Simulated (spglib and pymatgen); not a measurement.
```
Pr(MnSi)2
1.0
   -2.07238     2.07238     5.34176
    2.07238    -2.07238     5.34176
    2.07238     2.07238    -5.34176
Pr Mn Si
1 2 2
Direct
  0.00000   0.00000   0.00000
  0.75000   0.25000   0.50000
  0.25000   0.75000   0.50000
  0.61525   0.61525   0.00000
  0.38475   0.38475   0.00000
```

Task: Give the reciprocal lattice vectors (with 2π) and the volume of the Brillouin zone.

Result: rows in 1/Å:
```
0.0000  1.5159  0.5881
1.5159  0.0000  0.5881
1.5159  1.5159  0.0000
```

Zone volume 2.703 Å⁻³.

Task: How many irreducible k-points remain of a Γ-centred 8×8×8 mesh, with time reversal?

Result: 59 of 512.

Task: Give a standard band path and its points in this reciprocal basis.

Result: One answer among several that fit: the path of Hinuma et al. (seekpath, lattice type tI2): Γ–X, X–P, P–N, N–Γ, Γ–M, M–S, S_0–Γ, X–R, G–M.

```tsv
point	k1	k2	k3
Γ	0.0000	0.0000	0.0000
X	0.0000	0.0000	0.5000
P	0.2500	0.2500	0.2500
N	0.0000	0.5000	0.0000
M	0.5000	0.5000	-0.5000
S	0.2876	0.7124	-0.2876
S_0	-0.2876	0.2876	0.2876
R	-0.0753	0.0753	0.5000
G	0.5000	0.5000	-0.0753
```

Coordinates from mp-5423 of the Materials Project (computed, not measured). Worked out with spglib and pymatgen to 0.01 Å.
